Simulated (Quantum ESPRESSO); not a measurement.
**Quick settings and what they miss: Li3SbS3 (P1, 7 atoms in the cell)**

Self-consistent single point.

```yaml
crystal:
  lattice:
    - [5.36183, 3.09565, 1.42101]
    - [-5.36183, 3.09565, 1.42101]
    - [0.00000, -6.19131, 1.42101]
  atoms:
    - { symbol: Li, position: [0.99427, 0.55803, 0.56362] }
    - { symbol: Li, position: [0.55062, 0.98571, 0.54509] }
    - { symbol: Li, position: [0.54827, 0.54293, 0.98813] }
    - { symbol: Sb, position: [0.13385, 0.14209, 0.13167] }
    - { symbol: S, position: [0.61864, 0.97430, 0.96427] }
    - { symbol: S, position: [0.96930, 0.61821, 0.97911] }
    - { symbol: S, position: [0.98497, 0.97864, 0.62804] }
```

Method: LDA (PZ), GBRV 1.5 ultrasoft (LDA) pseudopotentials (plane waves; Quantum ESPRESSO).

Base settings: ecutwfc = 40 Ry; ecutrho = 200 Ry; occupations = fixed; potentials = {Li: li_lda_v1.4.uspp.F.UPF, Sb: sb_lda_v1.4.uspp.F.UPF, S: s_lda_v1.4.uspp.F.UPF}; K_POINTS = automatic 5 5 5 0 0 0; nbnd = 25; conv_thr = 1e-11 Ry; mixing_beta = 0.4.

Tight run (finer mesh or higher cutoff; not a proven limit): ecutwfc: 40 Ry → 56 Ry; ecutrho: 200 Ry → 280 Ry; conv_thr: 1e-11 Ry → 7.3e-11 Ry; K_POINTS: automatic 5 5 5 0 0 0 → automatic 7 7 7 0 0 0. It gave top of the valence band (on the code's own zero) 3.56 eV; gap on the k-point mesh 2.38 eV; pressure -3.60 GPa; largest force (vector length) 0.782 eV/Å.

Quick runs, as changes from the base:
- A: the base itself
- B: ecutwfc: 40 Ry → 24 Ry; ecutrho: 200 Ry → 120 Ry; K_POINTS: automatic 5 5 5 0 0 0 → automatic 3 3 3 0 0 0
- C: ecutwfc: 40 Ry → 24 Ry; ecutrho: 200 Ry → 192 Ry; occupations: fixed → smearing; nbnd: 25 → default; conv_thr: 1e-11 Ry → 7.3e-05 Ry; pseudopotentials: {Li: li_lda_v1.4.uspp.F.UPF, Sb: sb_lda_v1.4.uspp.F.UPF, S: s_lda_v1.4.uspp.F.UPF} → {Li: li_pbe_v1.4.uspp.F.UPF, Sb: sb_pbe_v1.4.uspp.F.UPF, S: s_pbe_v1.4.uspp.F.UPF}; K_POINTS: automatic 5 5 5 0 0 0 → automatic 6 6 6 1 1 1; smearing: default → methfessel-paxton; and 2 further keys [PBEsol]
- D: ecutwfc: 40 Ry → 20 Ry; ecutrho: 200 Ry → 100 Ry; conv_thr: 1e-11 Ry → 7.3e-05 Ry; K_POINTS: automatic 5 5 5 0 0 0 → automatic 2 2 2 0 0 0
- E: ecutwfc: 40 Ry → 32 Ry; ecutrho: 200 Ry → 160 Ry; K_POINTS: automatic 5 5 5 0 0 0 → automatic 6 6 6 0 0 0

Dashes: time of B, D, under 30 s; energy of C, another energy zero.

Gaps are read on each run's own mesh, which may miss the band edges.

† marks runs with another functional, U, potentials or spin treatment: their distance from the tight run is not a convergence error alone.

The count of work is k-points × plane waves × bands × iterations; it is no time. Core times come from one kind of shared machine and are given to one figure; runs under 30 s give none.

The starting cell comes from a database of computed structures (which also holds hypothetical and non-ambient phases and stackings), without a prior relaxation at this level. Its atoms were displaced at random from the sites of space group no. 160. Spin-orbit coupling is off. In the base run, with a pressure of about -4 GPa the cell is away from its equilibrium volume at this level.

```csv
run,energy less tight (meV/atom),pressure less tight (GPa),largest miss in a force vector (eV/Å),gap on the mesh less tight (eV),count of work / tight,core time / tight (rough)
A,1.9,0.00,0.001,0.080,0.22,0.2
B,772.9,-35.59,0.039,0.154,0.021,–
C†,–,-34.16,0.190,0.099,0.071,0.08
D,3034.7,-107.14,0.307,-0.164,0.0041,–
E,24.3,-2.17,0.003,-0.123,0.28,0.3
```

Among the runs at the tight run's level, the energy misses run from 1.9 to 3034.7 meV/atom.

Left out of this page: 1 run of the series outside the window shown, repeating another row's setting, or not comparable.
